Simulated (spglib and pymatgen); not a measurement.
## Ce(ZnAu2)2 structure problem

Space group I4/mmm (No. 139); a = 7.011 Å, b = 7.011 Å, c = 5.345 Å, α = 90.00°, β = 90.00°, γ = 90.00°

| atom | site | symmetry | x | y | z |
|---|---|---|---|---|---|
| Ce | 2a | 4/mmm | 0.0000 | 0.0000 | 0.0000 |
| Zn | 4d | -4m2 | 0.0000 | 0.5000 | 0.2500 |
| Au | 8h | m.2m | 0.3016 | 0.3016 | 0.0000 |

Problem. Which lines does a powder of this crystal give with neutron radiation (λ = 1.5401 Å)?

Solution. Simulated powder pattern, neutron, λ = 1.5401 Å (kinematic, ideal powder, no thermal factors, coherent scattering alone; the 30 strongest lines at most, above 1 %, up to 2θ = 90°):

```csv
2θ (°),I/Imax (%),hkl
20.87,9.5,(101)
25.38,9.0,(200)
33.09,52,(211)
33.49,23,(002)
36.20,89,(220)
38.21,47,(112)
40.65,24,(310)
42.16,96,(301)
42.48,100,(202)
49.85,37,(321)
50.14,13,(222)
52.13,22,(400)
53.65,9.4,(312)
55.55,6.9,(330)
59.62,19,(213)
65.84,47,(303)
66.44,70,(332)
69.19,45,(501)+(431)
69.43,17,(422)
70.37,26,(004)
71.77,22,(323)
75.01,74,(521)
76.83,7.2,(440)
78.08,56,(512)
79.65,41,(530)
81.79,50,(224)
82.45,15,(600)
84.57,16,(314)
88.67,34,(503)+(433)
89.22,5.9,(532)
```

The structure is the DFT-relaxed one (GGA, GGA+U or r2SCAN) of Materials Project entry mp-1077954. By spglib and pymatgen, symprec 0.01 Å.
